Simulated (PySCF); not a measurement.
Gas-phase reaction: 3 TiCl4.H2O + TiO2 = 4 TiCl3OH + OH + H

Method: PySCF energies (xtb for GFN2) plus ideal-gas RRHO corrections (1 bar). † marks an energy on the PBE0/def2-TZVP geometry and frequencies; other levels use their own. MP2 freezes the core. 6-31G* has spherical d functions here. Open shells (unrestricted): OH (multiplicity 2, electronic degeneracy 4), H (multiplicity 2); the rest are closed-shell singlets. GFN2 has no spin-polarisation term. Spin-orbit splitting is ignored; it lowers the true energy and changes the entropy of OH. Adducts (TiCl4.H2O) have no counterpoise correction, and HF, PBE, BLYP, B3LYP and PBE0 lack dispersion. TiCl4.H2O, TiCl3OH: computed as isolated molecules; such fragments, hydroxides, amides, oligomers or adducts are transient or little studied in the gas. MP2 isn't extrapolated to the basis-set limit; its ΔH°(298 K) is 134.5 kJ in def2-SVP and 147.0 kJ in def2-TZVPP. The harmonic model lacks anharmonicity and excited electronic states, which grow with temperature; levels with a mode under 35 cm⁻¹ are left out. Soft modes under 120 cm⁻¹ make the harmonic entropy rough for TiCl4.H2O, TiCl3OH. Warning, point group unlike the PBE0 one: TiCl3OH (GFN2-xTB, HF/6-31G*).

```tsv
level	ΔE electronic, kJ	ΔH°(298 K), kJ	ΔS°(298 K), J/K	ΔG°(2000 K), kJ
BLYP/def2-TZVP†	51	3	305	-627
GFN2-xTB	117	85	193	-301
HF/6-31G*	-215	-269	319	-932
MP2/def2-SVP†	183	135	305	-496
r2SCAN/def2-TZVP†	64	16	305	-614
ωB97M-V/def2-TZVP†	68	20	305	-610
ωB97X-V/def2-TZVP†	49	1	305	-629
```
ΔH° is lowest at HF/6-31G* and highest at MP2/def2-SVP†. No reference value is set beside these.
